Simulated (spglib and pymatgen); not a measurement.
**Ta3Sb(PO4)6: one structure**

An unreduced description of a crystal follows.

```
CELL_PARAMETERS angstrom
     -5.36416    -7.17371     0.51689
      3.26933    -8.35096     0.27642
     -2.30133    14.04791     6.58734
ATOMIC_POSITIONS crystal
  O  0.44942 0.42844 0.20851
  O  0.82502 0.70734 0.26411
  O  0.87762 0.68524 0.55101
  O  0.90422 0.44594 0.85421
  O  0.43492 0.05474 0.18081
  O  0.21122 0.54794 0.63521
  O  0.53162 0.72744 0.56551
  O  0.40002 0.17724 0.81971
  O  0.24942 0.58474 0.09621
  O  0.14622 0.99754 0.75101
  O  0.36522 0.98354 0.43001
  O  0.12322 0.62254 0.21971
  O  0.18072 0.72754 0.98521
  O  0.81962 0.24604 0.46881
  O  0.50502 0.71344 0.70871
  O  0.29172 0.18534 0.33801
  O  0.01522 0.12344 0.60041
  O  0.06052 0.00024 0.87721
  O  0.79192 0.91454 0.12281
  O  0.66242 0.12944 0.49541
  O  0.10092 0.25404 0.17541
  O  0.57042 0.49674 0.78921
  O  0.78072 0.40544 0.93991
  O  0.73632 0.06684 0.89951
  P  0.76272 0.57874 0.93491
  P  0.30152 0.64554 0.23771
  P  0.54322 0.91274 0.74241
  P  0.82802 0.05754 0.45721
  P  0.25802 0.05794 0.17241
  P  0.06552 0.80394 0.69891
  Sb 0.65572 0.34274 0.34471
  Ta 0.15325 0.34274 0.84718
  Ta 0.43398 0.34274 0.56645
  Ta 0.93502 0.34274 0.06541
```

Question: Find the space group, the conventional cell and the occupied Wyckoff positions.

Answer: Trigonal, point group 3, Pearson symbol hR34; the primitive cell holds 34 atoms. Sites, in one of the equivalent choices of origin:

Space group R3, hexagonal axes (No. 146); a = b = 8.7167 Å, c = 22.2843 Å, α = β = 90.00°, γ = 120.00°

```tsv
atom	site	symmetry	x	y	z
Ta	3a	3.	0.0000	0.0000	0.8600
Ta	3a	3.	0.0000	0.0000	0.6418
Ta	3a	3.	0.0000	0.0000	0.1408
Sb	3a	3.	0.0000	0.0000	0.3625
P	9b	1	0.2849	0.2851	0.2499
P	9b	1	0.3861	0.0751	0.0834
O	9b	1	0.2242	0.1605	0.3022
O	9b	1	0.4709	0.1839	0.1401
O	9b	1	0.4592	0.1983	0.0283
O	9b	1	0.1760	0.1947	0.1932
O	9b	1	0.0764	0.4954	0.0798
O	9b	1	0.6487	0.1320	0.2388
O	9b	1	0.2135	0.1511	0.5942
O	9b	1	0.1881	0.0171	0.0891
```

Coordinates from mp-1218132 of the Materials Project (computed, not measured). Analysis: spglib and pymatgen, 0.01 Å.
